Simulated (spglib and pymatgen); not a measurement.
Consider the following.

```yaml
crystal:
  lattice:
    - [5.09253, 0.00000, 0.00000]
    - [-2.54626, 4.41026, 0.00000]
    - [0.00000, 0.00000, 15.41325]
  atoms:
    - { symbol: K, position: [0.00000, 0.00000, 0.75000] }
    - { symbol: K, position: [0.00000, 0.00000, 0.25000] }
    - { symbol: Zn, position: [0.66667, 0.33333, 0.61626] }
    - { symbol: Zn, position: [0.33333, 0.66667, 0.38374] }
    - { symbol: Zn, position: [0.66667, 0.33333, 0.88374] }
    - { symbol: Zn, position: [0.33333, 0.66667, 0.11626] }
    - { symbol: Cd, position: [0.00000, 0.00000, 0.50000] }
    - { symbol: Cd, position: [0.00000, 0.00000, 0.00000] }
    - { symbol: B, position: [0.33333, 0.66667, 0.59514] }
    - { symbol: B, position: [0.66667, 0.33333, 0.40486] }
    - { symbol: B, position: [0.33333, 0.66667, 0.90486] }
    - { symbol: B, position: [0.66667, 0.33333, 0.09514] }
    - { symbol: O, position: [0.61315, 0.93171, 0.59554] }
    - { symbol: O, position: [0.38685, 0.06829, 0.40446] }
    - { symbol: O, position: [0.06829, 0.68144, 0.59554] }
    - { symbol: O, position: [0.93171, 0.31856, 0.40446] }
    - { symbol: O, position: [0.31856, 0.38685, 0.59554] }
    - { symbol: O, position: [0.68144, 0.61315, 0.40446] }
    - { symbol: O, position: [0.06829, 0.38685, 0.90446] }
    - { symbol: O, position: [0.93171, 0.61315, 0.09554] }
    - { symbol: O, position: [0.31856, 0.93171, 0.90446] }
    - { symbol: O, position: [0.68144, 0.06829, 0.09554] }
    - { symbol: O, position: [0.61315, 0.68144, 0.90446] }
    - { symbol: O, position: [0.38685, 0.31856, 0.09554] }
    - { symbol: F, position: [0.66667, 0.33333, 0.75000] }
    - { symbol: F, position: [0.33333, 0.66667, 0.25000] }
```

### Question
Find the space group, the conventional cell and the occupied Wyckoff positions.

### Answer
Trigonal, point group -3m, Pearson symbol hP26; the primitive cell holds 26 atoms. Sites, in one of the equivalent choices of origin:

Space group P-31c (No. 163); a = 5.093 Å, b = 5.093 Å, c = 15.413 Å, α = 90.00°, β = 90.00°, γ = 120.00°

```csv
atom,site,symmetry,x,y,z
K,2a,3.2,0.0000,0.0000,0.2500
Zn,4f,3..,0.3333,0.6667,0.1163
Cd,2b,-3..,0.0000,0.0000,0.0000
B,4f,3..,0.6667,0.3333,0.0951
O,12i,1,0.3869,0.3186,0.0955
F,2c,3.2,0.3333,0.6667,0.2500
```

Coordinates from mp-1192840 of the Materials Project (computed, not measured). Worked out with spglib and pymatgen to 0.01 Å.
